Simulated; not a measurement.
H₁₂CoO₆ (SMILES [OH2]->[Co+2](<-[OH2])(<-[OH2])(<-[OH2])(<-[OH2])<-[OH2]), charge +2, quartet, geometry from GFN2-xTB (such geometries of metal compounds can be far from the true shape); R2SCAN/def2-SV(P).

Here is a job for the program.
Input for the program:
```yaml
crystal:
  periodic: [false, false, false]
  atoms:
    - {symbol: Co, position_ang: [-0.00000000, -0.00000000, 0.00000000]}
    - {symbol: O, position_ang: [1.38170767, -0.75208194, -1.49026384]}
    - {symbol: H, position_ang: [2.30151986, -0.47618715, -1.58208809]}
    - {symbol: H, position_ang: [1.33957051, -1.66960512, -1.78611558]}
    - {symbol: O, position_ang: [-1.39651221, 0.82567230, 1.43654048]}
    - {symbol: H, position_ang: [-1.17714656, 0.86222891, 2.37552658]}
    - {symbol: H, position_ang: [-2.35669860, 0.75046940, 1.38185309]}
    - {symbol: O, position_ang: [-1.39506173, 0.40333023, -1.60833987]}
    - {symbol: H, position_ang: [-1.17846182, 0.17483789, -2.52049572]}
    - {symbol: H, position_ang: [-1.98870764, 1.16261453, -1.64927862]}
    - {symbol: O, position_ang: [-0.83555811, -1.99569659, 0.12110904]}
    - {symbol: H, position_ang: [-0.96682501, -2.49262032, 0.93746674]}
    - {symbol: H, position_ang: [-1.52802029, -2.28024468, -0.48772681]}
    - {symbol: O, position_ang: [0.91990813, 1.95856113, -0.11591796]}
    - {symbol: H, position_ang: [0.60259745, 2.68766610, 0.43077432]}
    - {symbol: H, position_ang: [1.28121012, 2.35421092, -0.91811881]}
    - {symbol: O, position_ang: [1.32551626, -0.43978513, 1.65687216]}
    - {symbol: H, position_ang: [1.72950128, -1.29848737, 1.83016569]}
    - {symbol: H, position_ang: [1.94146071, 0.22511690, 1.98803721]}
basis:
  gaussian:
    orbitals: def2-SV_P_.json
hamiltonian:
  xc: r2scan
total_charge: 2
magnetization: {spin_polarized: false, initial_magnetization: 3}
```
The basis file holds def2-SV(P) in the JSON format of the Basis Set Exchange.

### Question
Write the output that the program gives for this input, abridged.

### Answer

```
Functional definition: r2SCAN
1778 factors; their error is unknown
mean field evaluation 1: about -50018.1413 eV, gradient 1.6e2 eV
mean field evaluation 2: about -49437.2442 eV, gradient 3.5e2 eV
mean field evaluation 4: about -49912.2541 eV, gradient 2.6e2 eV
mean field evaluation 8: about -50068.6301 eV, gradient 6.2e0 eV
mean field evaluation 16: about -50069.2016 eV, gradient 1.8e-5 eV
mean field evaluation 32: about -50069.2016 eV, gradient 1.3e-6 eV
mean field evaluation 64: about -49987.2233 eV, gradient 1.5e2 eV
mean field evaluation 96: about -50069.1950 eV, gradient 6.0e-1 eV
mean field -50069.20155816 eV, -1840.0092191386 hartree, gradient 8.4e-6 eV, S^2 3.750000; 10 other end points of the search recorded, 0 dependent functions left out
reference -50069.20157823 eV, -1840.0092198761 hartree; 44, 41 occupied and 88, 91 virtual orbitals, 1778 factors
Total energy: -50069.20157823 eV, -1840.0092198761 hartree
```
